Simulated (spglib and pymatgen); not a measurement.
An unreduced description of a crystal follows.

```yaml
crystal:
  lattice:
    - [2.96265, 7.53240, -5.47549]
    - [4.29418, -1.04303, -8.71592]
    - [-4.88686, 2.10640, -7.58242]
  atoms:
    - { symbol: Cl, position: [0.09729, 0.36245, 0.14263] }
    - { symbol: Cl, position: [0.59729, 0.86245, 0.36337] }
    - { symbol: Cl, position: [0.78133, 0.04649, 0.45859] }
    - { symbol: Cl, position: [0.28133, 0.54649, 0.67933] }
    - { symbol: Cl, position: [0.06059, 0.76723, 0.17933] }
    - { symbol: Cl, position: [0.57894, 0.56484, 0.16098] }
    - { symbol: Cl, position: [0.87655, 0.58319, 0.64263] }
    - { symbol: Cl, position: [0.37655, 0.08319, 0.86337] }
    - { symbol: Cl, position: [0.56059, 0.26723, 0.95859] }
    - { symbol: Cl, position: [0.07894, 0.06484, 0.66098] }
    - { symbol: Cs, position: [0.82894, 0.81484, 0.91098] }
    - { symbol: Cs, position: [0.74243, 0.40135, 0.49749] }
    - { symbol: Cs, position: [0.41545, 0.72833, 0.82447] }
    - { symbol: Cs, position: [0.24243, 0.90135, 0.32447] }
    - { symbol: Cs, position: [0.32894, 0.31484, 0.41098] }
    - { symbol: Cs, position: [0.91545, 0.22833, 0.99749] }
    - { symbol: Zn, position: [0.32894, 0.31484, 0.91098] }
    - { symbol: Zn, position: [0.82894, 0.81484, 0.41098] }
```

Problem. What is the symmetry of this crystal? Give space group, standard cell and sites.

Solution. Tetragonal, point group 4/mmm, Pearson symbol tI36; the primitive cell holds 18 atoms. Sites, in one of the equivalent choices of origin:

Space group I4/mcm (No. 140); a = b = 9.263 Å, c = 14.504 Å, α = β = γ = 90.00°

| atom | site | symmetry | x | y | z |
|---|---|---|---|---|---|
| Cs | 8h | m.2m | 0.1635 | 0.3365 | 0.0000 |
| Cs | 4a | 422 | 0.0000 | 0.0000 | 0.2500 |
| Zn | 4b | -42m | 0.0000 | 0.5000 | 0.2500 |
| Cl | 16l | ..m | 0.3604 | 0.1396 | 0.1580 |
| Cl | 4c | 4/m.. | 0.0000 | 0.0000 | 0.0000 |

The structure is the DFT-relaxed one (GGA, GGA+U or r2SCAN) of Materials Project entry mp-570262. By spglib and pymatgen, symprec 0.01 Å.
